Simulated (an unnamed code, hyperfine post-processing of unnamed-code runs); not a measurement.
# A contact shift by hand: 7Li in Li5Fe4P4O16F

A spin-polarised calculation (DFT, r2SCAN, plane-wave PAW, default files (PAW set soft_2), collinear spin, scalar-relativistic; the unnamed code) with all Fe moments parallel (S = 2 each) puts a spin density ρ↑ − ρ↓ of -0.004674 e/Å³, counted along the moments, at one Li nucleus (4 Fe through links of 109° (4)). Take g = 2, spin-only moments and Θ = 0 K (a pure Curie law); γ/2π of 7Li is 16.5483 MHz/T.

**Task.** Find the contact field, the hyperfine constant and the contact shift at 298 K and 360 K, supposing that the crystal is a paramagnet with these local moments at both.

1. A spin density ρ_s carries a moment density μB ρ_s, and the contact field is B_c = (2μ₀/3) μB ρ_s. For 1 e/Å³ that is 7.769 T, so B_c = -0.03631 T.

2. With H = A S·I summed over the ions, A = γB_c/(2πS) = 16.5483 × −0.03631 / 2 = -0.300 MHz.

3. In a field B0 the paramagnet reaches only a fraction of saturation, M/M_sat = g μB (S + 1) B0 / [3 k_B (T − Θ)]. At 298 K this is 4.5081e-03 per tesla, or 4.24 % at 9.4 T.

4. The shift is that fraction of B_c over B0, so B0 drops out: δ = -0.03631 × 4.5081e-03 × 10⁶ = -164 ppm at 298 K.

5. At 360 K it scales by (298 − Θ)/(360 − Θ) = 0.828, to -135 ppm.

6. The sign says that the spin at the nucleus is opposite to the Fe moments, as where spin polarisation outweighs delocalisation. Over this level and the 2 others of the session's ladder with the same moment and an open gap (any hybrids aside), the field runs from -0.0363 to -0.00820 T. Spin flips in this cell gave a rough Θ of 35 K, not relied on, which would scale the first shift by 1.13. Orbital and pseudocontact parts are not included.

Wall times in the study that this comes from, which may hold more runs than are used here (unnamed code, Li5Fe4P4O16F, 30 atoms, k-mesh 4×4×4), all on 4 threads of AMD EPYC 9R45 (Zen 5), shared host:

| run | level | charge | cutoff | runs | wall time |
| --- | --- | --- | --- | --- | --- |
| relaxation of atoms and fields at the nuclei | r2SCAN, spin-polarised | 0 | 500 eV | 1 | 8.2 min |
| SCF and fields at the nuclei | r2SCAN, spin-polarised | 0 | 500 eV | 2 | 53 s to 2 min each |
| SCF and fields at the nuclei | PBEsol, spin-polarised | 0 | 420 eV | 1 | 14 s |
| SCF and fields at the nuclei | PBEsol+U, spin-polarised | 0 | 420 eV | 1 | 34 s |
| SCF and fields at the nuclei (altered settings) | r2SCAN, spin-polarised | -1 | 500 eV | 1 | 47 s |

[Hosts, paths, dates, database ids (printed as entryN), source tags and the programs' standing remarks are cut or masked in the printed files.]
